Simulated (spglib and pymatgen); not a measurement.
# Hf₅MnSb₂ in I4/mcm

Space group I4/mcm (No. 140); a = 10.9409 Å, b = 10.9409 Å, c = 5.5105 Å, α = 90.00°, β = 90.00°, γ = 90.00°

```json
[
 {"atom": "Hf", "site": "16k", "symmetry": "m..", "x": "0.2049", "y": "0.0731", "z": "0.0000"},
 {"atom": "Hf", "site": "4b", "symmetry": "-42m", "x": "0.0000", "y": "0.5000", "z": "0.2500"},
 {"atom": "Mn", "site": "4a", "symmetry": "422", "x": "0.0000", "y": "0.0000", "z": "0.2500"},
 {"atom": "Sb", "site": "8h", "symmetry": "m.2m", "x": "0.1634", "y": "0.3366", "z": "0.0000"}
]
```

Problem. Do the factor-group analysis of the Γ-point phonons.

Solution. Point group 4/mmm, 16 atoms in the primitive cell, 48 modes. Γ = 3A1g + 4A2g + 3B1g + 4B2g + 5Eg + A1u + 4A2u + 2B1u + B2u + 8Eu. Acoustic: A2u + Eu. IR active: 3A2u + 7Eu. Raman active: 3A1g + 3B1g + 4B2g + 5Eg. Silent: 4A2g + A1u + 2B1u + B2u. (Labels as in phonopy's character tables, standard setting.)

Coordinates from mp-1212462 of the Materials Project (computed, not measured). Worked out with spglib and pymatgen to 0.01 Å.
